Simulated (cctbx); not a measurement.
# Symmetry from intensities

Cell: a = 6.4140 Å, b = 6.3390 Å, c = 8.4840 Å, α = 90.00°, β = 115.96°, γ = 90.00°. Expected content of the cell: Sn4 Pd4 Sr4.

The data are simulated with cctbx, not measured: Mo Kα, λ = 0.71073 Å, to d = 0.8 Å, 80 % of the full sphere, strongest reflection 40000 counts, noise from counting, a 2 % proportional error and a noise floor of 4 counts (s.d.); no absorption.

Tests on the unmerged data give:

```text
1988 reflections to d = 0.801 A
centring   violations  <I/sigma> of those
    A        732 of   975     20.0
    B        782 of  1002     20.5
    C        752 of   977     20.5
    I        759 of   988     20.1
    R       1015 of  1335     20.3
    F       1133 of  1477     20.3
Laue class    unique    Rint  (classes that these axes allow; Friedel mates merged)
P -1             1199   0.015
P 1 2/m 1         682   0.018
space group    extra absences  I>4sigma  <I/sigma>
P 1 2 1                 0          0         -  acentric
P 1 21 1                8          0      -0.5  acentric
P 1 m 1                 0          0         -  acentric
P 1 c 1                92          0       0.0  acentric
P 1 2/m 1               0          0         -  centric
P 1 21/m 1              8          0      -0.5  centric
P 1 2/c 1              92          0       0.0  centric
P 1 21/c 1            100          0       0.0  centric
Wilson B = 0.64 A^2   <|E^2-1|> = 1.060 (0.968 centric, 0.736 acentric)   E^2>4: 4.9 %
shell (A)         n   <I/sigma>
 7.63 - 1.60     94     35.7
 1.60 - 1.27     84     33.6
 1.27 - 1.11     92     33.3
 1.11 - 1.01     81     32.5
 1.01 - 0.94     85     28.0
 0.94 - 0.88     84     25.0
 0.88 - 0.84     86     29.8
 0.84 - 0.80     76     25.8
```

Q: Read the symmetry from these tables.

Every centring test has many violations, so the lattice is primitive.

Rint stays low (0.015 to 0.018) up to P 1 2/m 1, the highest class in these axes.

8 settings pass the absence test. The most absences obeyed, 100, belong to P 1 21/c 1 alone.

⟨|E²−1|⟩ = 1.060 leans to a centrosymmetric structure. The Wilson B of 0.64 Å² means U ≈ 0.0081 Å².

The true group is P2_1/c (no. 14), Laue class 2/m, centrosymmetric. The tables fix it.

The model is made up (kin elements in a known structure type, no relaxation), so it says nothing on whether the phase exists.

The run (cctbx, space-group search, SrSnPd) took 0.39 s on 1 thread of Arm Neoverse N1, shared host.

[Logs are printed without paths, hosts, clocks, repeated set-up lines and the standing remarks that a program may print on its own settings, such as how far it seeks lower states.]
